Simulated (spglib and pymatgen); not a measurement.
**DyAl structure problem**

```cif
data_Al8Dy8
_chemical_formula_sum 'Dy8 Al8'
_space_group_name_H-M_alt 'Pbcm'
_space_group_IT_number 57
_space_group_name_Hall '-P 2c 2b'
_cell_length_a 5.81018
_cell_length_b 11.38480
_cell_length_c 5.59806
_cell_angle_alpha 90.000
_cell_angle_beta 90.000
_cell_angle_gamma 90.000
loop_
_atom_site_label
_atom_site_type_symbol
_atom_site_symmetry_multiplicity
_atom_site_Wyckoff_symbol
_atom_site_fract_x
_atom_site_fract_y
_atom_site_fract_z
_atom_site_occupancy
Dy1 Dy 4 d 0.09772 0.66728 0.25000 1
Dy2 Dy 4 d 0.66260 0.48521 0.25000 1
Al1 Al 4 c 0.43178 0.25000 0.00000 1
Al2 Al 4 d 0.16281 0.40134 0.25000 1
```

Task: Which lines does a powder of this crystal give with Co Kα radiation (λ = 1.79026 Å)?

Result: Simulated powder pattern, Co Kα, λ = 1.79026 Å (kinematic, ideal powder, no thermal factors, no anomalous dispersion; the 30 strongest lines at most, above 1 %, up to 2θ = 90°):

| 2θ (°) | I/Imax (%) | hkl |
|---|---|---|
| 18.09 | 8.8 | (020) |
| 19.92 | 19 | (110) |
| 25.43 | 35 | (120) |
| 25.92 | 16 | (021) |
| 27.25 | 21 | (111) |
| 31.58 | 39 | (121) |
| 37.08 | 15 | (210) |
| 37.30 | 50 | (002) |
| 37.80 | 100 | (131) |
| 40.48 | 11 | (220) |
| 41.00 | 24 | (140) |
| 41.32 | 34 | (041) |
| 41.70 | 81 | (211) |
| 41.75 | 9.0 | (022) |
| 42.64 | 11 | (112) |
| 45.29 | 9.9 | (141) |
| 45.69 | 32 | (122) |
| 56.30 | 9.6 | (060) |
| 56.62 | 10 | (142) |
| 58.45 | 8.8 | (320) |
| 63.26 | 15 | (251) |
| 65.77 | 11 | (331) |
| 67.60 | 19 | (133) |
| 69.15 | 8.7 | (312) |
| 69.49 | 15 | (062) |
| 70.27 | 18 | (213) |
| 71.41 | 8.3 | (322) |
| 72.75 | 14 | (252) |
| 80.19 | 9.1 | (342) |
| 85.52 | 9.8 | (431) |

The structure is the DFT-relaxed one (GGA, GGA+U or r2SCAN) of Materials Project entry mp-433. Analysis: spglib and pymatgen, 0.01 Å.
